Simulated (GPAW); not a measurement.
# Screening of a field by 1T-NiSeTe monolayer, part 2 of 2

Wanted: the out-of-plane polarisability of 1T-NiSeTe monolayer.

GPAW 26.7.0; GPAW, PAW setups; layer in a repeated cell with vacuum, relaxation of atoms and in-plane cell (the session's first sound run).

So far. Step 5 (Field on): The dipole is now -0.0828 e Å, against -0.049 in the run without a field. Step 8 (In a field): The dipole is now -0.0151 e Å, against -0.049 in the run without a field.

## 9. Field on

Level of this step: GPAW, PAW setups; slab in vacuum (GPAW).

Input file run.py:

```python
import json
import numpy as np
from ase import Atoms
from gpaw import GPAW, PW
from gpaw.external import ConstantElectricField

slab = Atoms(
    ['Te', 'Ni', 'Se'],
    positions=[
        [1.83714, 1.06067, 8.00000],
        [-0.00000, -0.00000, 9.38326],
        [-0.00000, 2.12134, 10.58463]],
    cell=[[3.67427, 0.0, 0.0], [-1.83714, 3.18201, 0.0], [0.0, 0.0, 18.5846]],
    pbc=[True, True, False])

slab.calc = GPAW(mode=PW(400), xc='PBE', kpts={'size': (9, 9, 1), 'gamma': True},
                 occupations={'name': 'fermi-dirac', 'width': 0.05}, nbands='160%',
                 convergence={'density': 1e-05}, maxiter=200,
                 poissonsolver={'dipolelayer': 'xy'},
                 external=ConstantElectricField(0.2, [0, 0, 1]),
                 symmetry={'tolerance': 1e-3}, txt='slab.txt')
result = {}
energy = slab.get_potential_energy()
fermi = slab.calc.get_fermi_level()
v = slab.calc.get_electrostatic_potential().mean((0, 1)) - fermi
n = slab.calc.get_pseudo_density().mean((0, 1))
L = slab.cell[2, 2]
z = np.arange(len(v)) * L / len(v)
low, high = slab.positions[:, 2].min(), slab.positions[:, 2].max()
below, above = np.interp([low - 5.8, high + 5.8], z, v)
slopes = [np.interp(x, z, np.gradient(v, z)) for x in (low - 5.8, high + 5.8)]
eps = np.array([[slab.calc.get_eigenvalues(k, s) for k in range(len(slab.calc.get_ibz_k_points()))]
                for s in range(slab.calc.get_number_of_spins())]) - fermi
top, bottom = eps[eps < 0].max(), eps[eps > 0].min()
dipole = slab.get_dipole_moment()[2]
print(f'energy {energy:.4f} eV, Fermi level {fermi:.4f} eV, dipole {dipole:.5f} e A')
print(f'potential 5.8 A off the faces, from the Fermi level: lower {below:.4f} eV, upper {above:.4f} eV')
print(f'slope of the potential there: lower {slopes[0]:.5f}, upper {slopes[1]:.5f} eV/A')
print(f'nearest levels on the mesh: {top:.4f} and {bottom:.4f} eV')
print('magnetic moment', round(slab.get_magnetic_moment(), 3))
result.update(energy=energy, fermi=fermi, dipole=dipole, below=below, above=above, slopes=slopes, edges=[top, bottom],
              z=z.tolist(), v=v.tolist(), n=n.tolist(), positions=slab.positions.tolist(),
              forces=slab.get_forces(apply_constraint=False).tolist(), moments=slab.get_magnetic_moments().tolist())
json.dump(result, open('result.json', 'w'))
```

Launch:

```bash
> OMP_NUM_THREADS=1 OPENBLAS_NUM_THREADS=1 python run.py
```

Output:

```text
energy -14.4747 eV, Fermi level -1.2718 eV, dipole 0.01884 e A
potential 5.8 A off the faces, from the Fermi level: lower 4.9095 eV, upper 4.6178 eV
slope of the potential there: lower -0.00002, upper 0.00001 eV/A
nearest levels on the mesh: -0.1434 and 0.0756 eV
magnetic moment 0.0
```

Wall time 2 min (1 thread of Arm Neoverse V2, shared host); peak memory 0.28 GiB.

The dipole is now 0.0188 e Å, against -0.049 in the run without a field.

## 10. In a field

run.py: that of step 9 with these lines changed.

```diff
@@ -19,3 +19,3 @@
                  poissonsolver={'dipolelayer': 'xy'},
-                 external=ConstantElectricField(0.2, [0, 0, 1]),
+                 external=ConstantElectricField(0.3, [0, 0, 1]),
                  symmetry={'tolerance': 1e-3}, txt='slab.txt')
```

Output:

```text
energy -14.4783 eV, Fermi level -1.2854 eV, dipole 0.05288 e A
potential 5.8 A off the faces, from the Fermi level: lower 5.1927 eV, upper 4.3741 eV
slope of the potential there: lower 0.00002, upper 0.00009 eV/A
nearest levels on the mesh: -0.1427 and 0.0753 eV
magnetic moment 0.0
```

Run time: 2.1 min. Hardware: 1 thread; peak memory 0.28 GiB.

Table of electrostatic potential energy of an electron (without an applied field's), less the Fermi level, planar mean by z:

z (Å), electrostatic potential energy of an electron (without an applied field's), less the Fermi level, planar mean (eV) and a bar from the least value:
```
      0.0        4.8 #############################
      0.5        5.2 ##############################
      1.0        5.2 ##############################
      1.5        5.2 ##############################
      2.0        5.2 ##############################
      2.5        5.2 ##############################
      3.0        5.2 ##############################
      3.5        5.2 ##############################
      4.0        5.2 ##############################
      4.5        5.2 ##############################
      5.0        5.2 ##############################
      5.5        5.1 ##############################
      6.0        4.9 ##############################
      6.5        4.1 #############################
      7.0        1.1 #########################
      7.5       -8.2 #############
      8.0      -19.0 
      8.5      -10.1 ###########
      9.0       -6.6 ###############
      9.5       -8.4 #############
     10.0       -7.0 ###############
     10.5      -16.0 ####
     11.0       -7.0 ###############
     11.5        1.5 #########################
     12.0        3.7 ############################
     12.5        4.2 #############################
     13.0        4.3 #############################
     13.5        4.4 #############################
     14.0        4.4 #############################
     14.5        4.4 #############################
     15.0        4.4 #############################
     15.5        4.4 #############################
     16.0        4.4 #############################
     16.5        4.4 #############################
     17.0        4.4 #############################
     17.5        4.4 #############################
     18.0        4.4 #############################
```

The dipole is now 0.0529 e Å, against -0.049 in the run without a field.

## 11. The series

The members are put on one axis.

This step: induced dipole against applied field (GPAW 26.7.0).

Dipole along the normal against field:

| field (V/Å) | dipole along the normal (e·Å) |
| --- | --- |
| -0.200 | -0.117 |
| -0.100 | -0.0828 |
| -0.050 | -0.0659 |
| 0.000 | -0.0492 |
| 0.050 | -0.0320 |
| 0.100 | -0.0151 |
| 0.200 | 0.0188 |
| 0.300 | 0.0529 |

## 12. Summary of results

```yaml
work_function_upper_and_lower_face: 5.110 and 4.352 eV
dipole_along_the_normal: -0.0492 e Å
induced_dipole_per_field: 0.339 e Å per V/Å
out_of_plane_polarisability_per_area_alpha_eps_0_a: 5.24 Å
```

In words: The field induces 0.339 e Å per V/Å, a polarisable thickness α/(ε0 A) of 5.24 Å beside 2.58 Å between the outermost nuclei. A perfect conductor would give the distance between its two image planes; a dielectric of thickness t gives t(1 - 1/ε). The two faces differ by 0.76 eV, the step that the slab's dipole makes (e p/(ε0 A) gives 0.76 eV), so the dipole layer is needed. The induced dipole is linear in the field over this range. The relaxation of atoms and cell ran in a fully periodic cell without the dipole layer, so the atoms of this polar layer felt a small spurious field. The runs had no spin polarisation, so a magnetic state, which thin layers of d-metal atoms can have, wasn't tested. The layer's cell and atoms come from the relaxation; spin-orbit coupling and temperature are left out.

[Logs are printed without paths, hosts, clocks, repeated set-up lines and the standing remarks that a program may print on its own settings, such as how far it seeks lower states.]

[Hosts, paths, dates, database ids (printed as entryN), source tags and the programs' standing remarks are cut or masked in the printed files.]
